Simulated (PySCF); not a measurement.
Gas-phase reaction: CHCl₂ + CH₂Cl₂ → C₂H₃ (vinyl) + 4 Cl

Computed with PySCF and rigid-rotor harmonic-oscillator thermochemistry at 1 bar. † marks an energy on the PBE0/def2-TZVP geometry and frequencies; other levels use their own. 6-31G* has spherical d functions here. Open shells (unrestricted): CHCl₂ (multiplicity 2), C₂H₃ (vinyl) (multiplicity 2), Cl (multiplicity 2, electronic degeneracy 6); the rest are closed-shell singlets. Spin-orbit splitting is ignored; it lowers the true energy and changes the entropy of Cl. B3LYP is the form with VWN-RPA correlation. CHCl₂: computed as isolated molecules; such fragments, hydroxides, amides, oligomers or adducts are transient or little studied in the gas. The harmonic model lacks anharmonicity and excited electronic states, which grow with temperature; levels with a mode under 35 cm⁻¹ are left out.

```csv
level,"ΔE electronic, kJ","ΔH°(298 K), kJ","ΔS°(298 K), J/K","ΔG°(1600 K), kJ"
B3LYP/6-31G*,748,737,355,153
B3LYP/def2-TZVP†,756,745,355,160
PBE/def2-TZVP†,863,852,355,268
PBE0/def2-SVP†,802,791,355,207
PBE0/def2-TZVP,829,818,355,234
r2SCAN/def2-TZVP†,827,816,355,232
LDA/def2-TZVP†,1062,1051,355,466
```
ΔH° is lowest at B3LYP/6-31G* and highest at LDA/def2-TZVP†. No reference value is set beside these.
